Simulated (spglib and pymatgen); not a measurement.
Space group Cmc2₁ (No. 36); a = 7.817 Å, b = 4.618 Å, c = 4.133 Å, α = β = γ = 90.00°

```tsv
atom	site	symmetry	x	y	z
B	8b	1	0.3350	0.3406	0.4322
O	4a	m..	0.0000	0.2451	0.9998
O	8b	1	0.2908	0.3697	0.0816
```

Task: Do the factor-group analysis of the Γ-point phonons.

Result: Point group mm2, 10 atoms in the primitive cell, 30 modes. Γ = 8A1 + 7A2 + 7B1 + 8B2. Acoustic: A1 + B1 + B2. IR active: 7A1 + 6B1 + 7B2. Raman active: 7A1 + 7A2 + 6B1 + 7B2. Silent: none. (Labels as in phonopy's character tables, standard setting.)

Structure: Materials Project mp-717, relaxed with DFT. Analysis: spglib and pymatgen, 0.01 Å.
